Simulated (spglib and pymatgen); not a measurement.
```cif
data_Bi4I4Mn4Se8
_chemical_formula_sum 'Mn4 Bi4 Se8 I4'
_space_group_name_H-M_alt 'C2/m'
_space_group_IT_number 12
_space_group_name_Hall '-C 2y'
_cell_length_a 13.53661
_cell_length_b 4.13356
_cell_length_c 10.15847
_cell_angle_alpha 90.000
_cell_angle_beta 91.863
_cell_angle_gamma 90.000
loop_
_atom_site_label
_atom_site_type_symbol
_atom_site_symmetry_multiplicity
_atom_site_Wyckoff_symbol
_atom_site_fract_x
_atom_site_fract_y
_atom_site_fract_z
_atom_site_occupancy
Mn1 Mn 2 b 0.00000 0.50000 0.00000 1
Mn2 Mn 2 d 0.00000 0.50000 0.50000 1
Bi1 Bi 4 i 0.28902 0.50000 0.18905 1
Se1 Se 4 i 0.42954 0.00000 0.24334 1
Se2 Se 4 i 0.13460 0.00000 0.05790 1
I1 I 4 i 0.13461 0.00000 0.42949 1
```

Task: Which lines does a powder of this crystal give with Cu Kα radiation (λ = 1.54184 Å)?

Result: Simulated powder pattern, Cu Kα, λ = 1.54184 Å (kinematic, ideal powder, no thermal factors, no anomalous dispersion; the 30 strongest lines at most, above 1 %, up to 2θ = 90°):

```
2θ (°)  d (Å)  I/Imax (%)       hkl
------  -----  ----------  --------
13.09   6.765          19     (200)
15.50   5.716          26  (-2 0 1)
22.23   3.998          37     (202)
24.08   3.696          11  (-1 1 1)
26.33   3.384          16     (003)
28.75   3.105          41     (112)
29.12   3.067          70  (-2 0 3)
29.31   3.047         100     (310)
30.44   2.936          37  (-3 1 1)
30.82   2.901          49     (311)
32.28   2.774          19     (402)
34.73   2.583          11  (-1 1 3)
35.07   2.559          21     (113)
40.71   2.217          15  (-6 0 1)
41.29   2.186          11     (601)
42.51   2.127          22     (114)
43.31   2.089          23  (-5 1 2)
43.80   2.067          34     (020)
44.25   2.047          20     (512)
44.49   2.036         9.5     (602)
46.03   1.972          13  (-3 1 4)
47.15   1.928         9.3     (205)
47.72   1.906          27  (-5 1 3)
49.66   1.836         9.0     (222)
50.32   1.813          14  (-1 1 5)
53.46   1.714          26  (-2 2 3)
54.88   1.673          11     (315)
55.44   1.657         8.6     (422)
56.82   1.620         9.4  (-8 0 2)
61.33   1.512         9.3  (-6 2 1)
```

Coordinates from mp-569109 of the Materials Project (computed, not measured). (spglib and pymatgen; tolerance 0.01 Å.)
